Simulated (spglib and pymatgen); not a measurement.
**CsIn₃: one structure**

```
CELL_PARAMETERS angstrom
     -3.57165     3.57165     8.45791
      3.57165    -3.57165     8.45791
      3.57165     3.57165    -8.45791
ATOMIC_POSITIONS crystal
  Cs 0.00000 0.00000 0.00000
  Cs 0.62745 0.12745 0.50000
  Cs 0.87255 0.37255 0.50000
  In 0.50000 0.50000 0.00000
  In 0.30576 0.60903 0.69673
  In 0.39097 0.08770 0.69673
  In 0.91230 0.60903 0.30327
  In 0.39097 0.69424 0.30327
  In 0.57228 0.77928 0.79300
  In 0.22072 0.01372 0.79300
  In 0.98628 0.77928 0.20700
  In 0.22072 0.42772 0.20700
```

Q: Write the same structure as an XYZ file.

A: 
```xyz
12
Lattice="-3.5716 3.5716 8.4579 3.5716 -3.5716 8.4579 3.5716 3.5716 -8.4579" Properties=species:S:1:pos:R:3 pbc="T T T"
Cs     0.0000     0.0000     0.0000
Cs     0.0000     3.5716     2.1559
Cs     0.0000     3.5716     6.3020
In     0.0000     0.0000     8.4579
In     3.5716     1.4053     1.8443
In     1.4053     3.5716    -1.8443
In     0.0000     2.1663    10.3022
In     2.1663     0.0000     6.6136
In     3.5716     2.0930     4.7242
In     2.0930     3.5716    -4.7242
In     0.0000     1.4787    13.1822
In     1.4787     0.0000     3.7337
```

Structure: Materials Project mp-542339, relaxed with DFT. By spglib and pymatgen, symprec 0.01 Å.
